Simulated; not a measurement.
Mean-square displacements in Ge, cell Ge64, held well above this temperature first [in the run: mean temperature 1702 K (target 1700 K); density 4.96 g/cm³; one k-point, which a denser mesh shifts by 0.0 GPa in pressure and 0.09 eV/Å in forces], at 1702 K. These are PBE (plane waves, PAW) values and carry that method's errors.

```
t (ps)  MSD Ge (Å²)
------  -----------
0.021         0.025
0.033         0.060
0.048         0.122
0.072         0.255
0.102         0.458
0.150         0.824
0.219          1.40
0.321          2.38
0.465          3.93
0.678          6.43
0.984          10.2
1.431          16.0
2.082          24.4
3.027          37.5
4.401          55.8
```

### Question
Which species diffuse, and with what coefficients (D = slope/6 at long times)?

### Answer
All species diffuse (liquid). D(Ge) = 23 × 10⁻⁵ cm²/s (± 12 % between four groups of atoms) (1 Å²/ps = 10⁻⁴ cm²/s; fit over 20 to 60 % of the run; no finite-size correction, which would raise a liquid's D by some tens of per cent).
